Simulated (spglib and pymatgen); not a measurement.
The cell below is in an arbitrary setting: basis, origin, orientation and order of atoms are not standard.

```yaml
crystal:
  lattice:
    - [-6.02954, 3.48115, 0.00000]
    - [0.00000, 0.00000, 20.01058]
    - [4.01969, 0.00000, 20.01058]
  atoms:
    - { symbol: Nd, position: [0.41760, 0.91871, 0.37622] }
    - { symbol: Nd, position: [0.41760, 0.41871, 0.37622] }
    - { symbol: P, position: [0.08426, 0.00708, 0.37622] }
    - { symbol: P, position: [0.08426, 0.33034, 0.37622] }
    - { symbol: P, position: [0.75093, 0.83034, 0.37622] }
    - { symbol: P, position: [0.08426, 0.66871, 0.37622] }
    - { symbol: P, position: [0.75093, 0.16871, 0.37622] }
    - { symbol: P, position: [0.75093, 0.50708, 0.37622] }
    - { symbol: Zn, position: [0.08426, 0.54894, 0.37622] }
    - { symbol: Zn, position: [0.08426, 0.16871, 0.37622] }
    - { symbol: Zn, position: [0.75093, 0.28848, 0.37622] }
    - { symbol: Zn, position: [0.75093, 0.66871, 0.37622] }
    - { symbol: Zn, position: [0.75093, 0.04894, 0.37622] }
    - { symbol: Zn, position: [0.08426, 0.78848, 0.37622] }
```

Task: Reduce this cell to its standard setting and name the space group.

Result: Hexagonal, point group 6/mmm, Pearson symbol hP14; the primitive cell holds 14 atoms. Sites, in one of the equivalent choices of origin:

Space group P6₃/mmc (No. 194); a = b = 4.020 Å, c = 20.011 Å, α = β = 90.00°, γ = 120.00°

```json
[
 {"atom": "Nd", "site": "2a", "symmetry": "-3m.", "x": "0.0000", "y": "0.0000", "z": "0.0000"},
 {"atom": "Zn", "site": "2d", "symmetry": "-6m2", "x": "0.6667", "y": "0.3333", "z": "0.2500"},
 {"atom": "Zn", "site": "4f", "symmetry": "3m.", "x": "0.3333", "y": "0.6667", "z": "0.1302"},
 {"atom": "P", "site": "4f", "symmetry": "3m.", "x": "0.6667", "y": "0.3333", "z": "0.0884"},
 {"atom": "P", "site": "2c", "symmetry": "-6m2", "x": "0.3333", "y": "0.6667", "z": "0.2500"}
]
```

Coordinates from mp-1209827 of the Materials Project (computed, not measured). Worked out with spglib and pymatgen to 0.01 Å.
